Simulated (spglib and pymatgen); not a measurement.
## ZrTi(NiH₃)₂ in Amm2

```cif
data_H12Ni4Ti2Zr2
_chemical_formula_sum 'Zr2 Ti2 Ni4 H12'
_space_group_name_H-M_alt 'Amm2'
_space_group_IT_number 38
_space_group_name_Hall 'A 2 -2'
_cell_length_a 4.27558
_cell_length_b 3.44165
_cell_length_c 10.31005
_cell_angle_alpha 90.000
_cell_angle_beta 90.000
_cell_angle_gamma 90.000
loop_
_atom_site_label
_atom_site_type_symbol
_atom_site_symmetry_multiplicity
_atom_site_Wyckoff_symbol
_atom_site_fract_x
_atom_site_fract_y
_atom_site_fract_z
_atom_site_occupancy
Zr1 Zr 2 a 0.00000 0.00000 0.85810 1
Ti1 Ti 2 b 0.50000 0.50000 0.64130 1
Ni1 Ni 2 b 0.50000 0.50000 0.93430 1
Ni2 Ni 2 a 0.00000 0.00000 0.57290 1
H1 H 4 c 0.25720 0.00000 0.30650 1
H2 H 4 c 0.27380 0.00000 0.68380 1
H3 H 2 b 0.50000 0.50000 0.43990 1
H4 H 2 a 0.00000 0.00000 0.07300 1
```

### Question
What layers does a cut along (010) meet, and what is the surface unit cell?

### Answer
Surface mesh 4.276 Å × 10.310 Å, angle 90.0°, area 44.08 Å². The stacking repeats (up to a lateral shift) every 1.721 Å. Layers (atoms within 0.1 Å grouped), per mesh:

```tsv
layer	height (Å)	atoms	gap to next (Å)
1	0.00	H6 Ni2 Ti Zr	1.72
```

Structure: Materials Project mp-1215245, relaxed with DFT. (spglib and pymatgen; tolerance 0.01 Å.)
